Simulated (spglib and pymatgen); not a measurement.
# GdPtF₇: a form to analyse

Space group P2₁/c (No. 14); a = 8.9234 Å, b = 5.4930 Å, c = 12.0017 Å, α = γ = 90.00°, β = 117.98°

```
atom  site  symmetry       x       y       z
----  ----  --------  ------  ------  ------
Gd      4e         1  0.1876  0.7390  0.2643
Pt      4e         1  0.2724  0.2434  0.0427
F       4e         1  0.2933  0.0667  0.4138
F       4e         1  0.7216  0.0594  0.0399
F       4e         1  0.5185  0.2305  0.1397
F       4e         1  0.0258  0.2557  0.4500
F       4e         1  0.2743  0.5399  0.1317
F       4e         1  0.2569  0.0594  0.1753
F       4e         1  0.0360  0.4002  0.2310
```

Question: List the strongest reflections for Cu Kα radiation (λ = 1.54184 Å).

Answer: Simulated powder pattern, Cu Kα, λ = 1.54184 Å (kinematic, ideal powder, no thermal factors, no anomalous dispersion; the 30 strongest lines at most, above 1 %, up to 2θ = 90°):

```csv
2θ (°),d (Å),I/Imax (%),hkl
20.85,4.261,6.3,(-2 0 2)
22.20,4.004,100,(-1 1 2)
22.57,3.940,44,(200)
23.32,3.814,15,(012)
24.24,3.672,10,(102)
26.47,3.367,16,(-2 1 2)
27.87,3.202,11,(210)
29.26,3.053,34,(112)
30.12,2.967,13,(-1 0 4)
30.58,2.924,5.8,(-2 0 4)
32.60,2.747,18,(020)
33.83,2.650,7.5,(004)
34.30,2.615,11,(-3 1 2)
35.05,2.560,6.6,(-3 0 4)
40.02,2.253,9.0,(220)
44.98,2.016,14,(-1 2 4)
45.14,2.008,7.7,(302)
45.30,2.002,9.0,(-2 2 4)
47.69,1.907,7.1,(024)
48.25,1.886,5.6,(312)
48.44,1.879,17,(-2 1 6)
48.62,1.873,9.2,(-3 2 4)
49.13,1.854,9.3,(410)
52.36,1.747,12,(-1 3 2)
52.56,1.741,6.8,(214)
53.57,1.711,8.0,(-4 1 6)
54.56,1.682,8.1,(-5 1 4)
54.57,1.682,5.8,(016)
56.13,1.639,6.3,(132)
56.79,1.621,6.6,(322)
```

Structure: Materials Project mp-17500, relaxed with DFT. By spglib and pymatgen, symprec 0.01 Å.
